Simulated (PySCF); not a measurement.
Gas-phase reaction: BI3 + 6 OH = 3 HI + 3 O2 + BH3

Energies from PySCF, thermal terms from the rigid-rotor harmonic-oscillator model, ideal gas at 1 bar. † marks an energy on the PBE0/def2-TZVP geometry and frequencies. MP2 freezes the core. Open shells (unrestricted): OH (multiplicity 2), O2 (multiplicity 3); the rest are closed-shell singlets. Spin-orbit splitting is ignored; it lowers the true energy and changes the entropy of OH. I: scalar-relativistic def2 core potential, no spin-orbit coupling. MP2 isn't extrapolated to the basis-set limit.

MP2/def2-TZVPP† gives ΔH°(298 K) = -97 kJ.

Q: What do HF/def2-TZVP†, ωB97M-V/def2-TZVP†, MP2/def2-SVP† give?

A: HF/def2-TZVP†: 236 kJ; ωB97M-V/def2-TZVP†: -128 kJ; MP2/def2-SVP†: -188 kJ. For scale, ΔH°(298 K) is -97 kJ at this level, -128 kJ at ωB97M-V/def2-TZVP†, and runs from -387 to 236 kJ over the 18 levels computed.
